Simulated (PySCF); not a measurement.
Gas-phase reaction: 3 GaNH2 + 2 C3H6 (cyclic) + 3 H2 → 3 Ga(CH3)2NH2

Energies from PySCF, thermal terms from the rigid-rotor harmonic-oscillator model, ideal gas at 1 bar. † marks an energy on the PBE0/def2-TZVP geometry and frequencies; other levels use their own. MP2 freezes the core. 6-31G* has spherical d functions here. All species are closed-shell singlets. Ga: all electrons, no relativistic terms. Methyl groups turn as free rotors in Ga(CH3)2NH2. GaNH2, Ga(CH3)2NH2: computed as isolated molecules; such fragments, hydroxides, amides, oligomers or adducts are transient or little studied in the gas. MP2 isn't extrapolated to the basis-set limit; its ΔH°(298 K) is -592.5 kJ in def2-SVP and -636.0 kJ in def2-TZVPP. The harmonic model lacks anharmonicity and excited electronic states, which grow with temperature; levels with a mode under 35 cm⁻¹ are left out.

```
level           ΔE electronic, kJ  ΔH°(298 K), kJ  ΔS°(298 K), J/K  ΔG°(1400 K), kJ
--------------  -----------------  --------------  ---------------  ---------------
HF/6-31G*                    -570            -516             -557              259
HF/def2-TZVP†                -560            -507             -552              258
MP2/def2-SVP†                -645            -593             -552              173
PBE/def2-TZVP†               -562            -510             -552              256
PBE0/def2-TZVP               -610            -557             -552              208
```
ΔH° is lowest at MP2/def2-SVP† and highest at HF/def2-TZVP†. No reference value is set beside these.
